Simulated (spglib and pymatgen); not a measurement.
**CrTe4Au: a form to analyse**

Space group P2/m (No. 10); a = 5.608 Å, b = 4.042 Å, c = 7.573 Å, α = γ = 90.00°, β = 91.10°

```tsv
atom	site	symmetry	x	y	z
Cr	1f	2/m	0.0000	0.5000	0.5000
Te	2n	m	0.7851	0.5000	0.1700
Te	2m	m	0.2973	0.0000	0.3839
Au	1a	2/m	0.0000	0.0000	0.0000
```

### Question
List the spots of the zero-order Laue zone for the beam along [010].

### Answer
one of each Friedel pair, out to 0.54 1/Å (kinematic intensities, thin crystal, no double diffraction; above 0.5 % of the strongest):

| hkl | g (1/Å) | d (Å) | I (%) |
|---|---|---|---|
| 100 | 0.178 | 5.607 | 15 |
| 1 0 -1 | 0.220 | 4.548 | 2.7 |
| 101 | 0.224 | 4.465 | 14 |
| 002 | 0.264 | 3.786 | 3.0 |
| 1 0 -2 | 0.316 | 3.166 | 21 |
| 102 | 0.322 | 3.110 | 100 |
| 200 | 0.357 | 2.803 | 12 |
| 2 0 -1 | 0.378 | 2.646 | 1.1 |
| 201 | 0.383 | 2.613 | 19 |
| 1 0 -3 | 0.431 | 2.318 | 6.0 |
| 103 | 0.438 | 2.285 | 9.1 |
| 2 0 -2 | 0.440 | 2.274 | 22 |
| 202 | 0.448 | 2.233 | 11 |
| 2 0 -3 | 0.528 | 1.894 | 0.7 |
| 004 | 0.528 | 1.893 | 2.0 |
| 300 | 0.535 | 1.869 | 7.9 |

Coordinates from mp-12743 of the Materials Project (computed, not measured). By spglib and pymatgen, symprec 0.01 Å.
